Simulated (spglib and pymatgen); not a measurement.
Simulated powder pattern, Co Kα, λ = 1.79026 Å (kinematic, ideal powder, no thermal factors, no anomalous dispersion; the 14 strongest lines at most, above 1 %, up to 2θ = 90°):

```tsv
2θ (°)	I/Imax (%)
12.07	38
27.42	40
30.06	51
36.33	16
36.77	38
36.95	100
39.17	91
54.81	48
56.60	31
65.07	15
65.42	11
69.42	24
69.53	32
70.43	17
```

Task: Which structure gives this pattern?
A) Rb2TeBr6, Fm-3m (No. 225), a = b = c = 10.8517 Å, α = β = γ = 90.00°
B) Rb2SnBr6, Fm-3m (No. 225), a = b = c = 10.7822 Å, α = β = γ = 90.00°
C) Rb2MnBr4, I4/mmm (No. 139), a = b = 5.3406 Å, c = 17.0276 Å, α = β = γ = 90.00°
D) Rb2MnF5, P4/mmm (No. 123), a = b = 5.9855 Å, c = 4.1637 Å, α = β = γ = 90.00°

Result: C, Rb2MnBr4, I4/mmm (No. 139), a = b = 5.3406 Å, c = 17.0276 Å, α = β = γ = 90.00°

Other candidates: Rb2TeBr6, DFT-relaxed, Materials Project mp-23383; Rb2MnF5, DFT-relaxed, Materials Project mp-555014; Rb2SnBr6, DFT-relaxed, Materials Project mp-569028.

Coordinates from mp-27263 of the Materials Project (computed, not measured). Analysis: spglib and pymatgen, 0.01 Å.
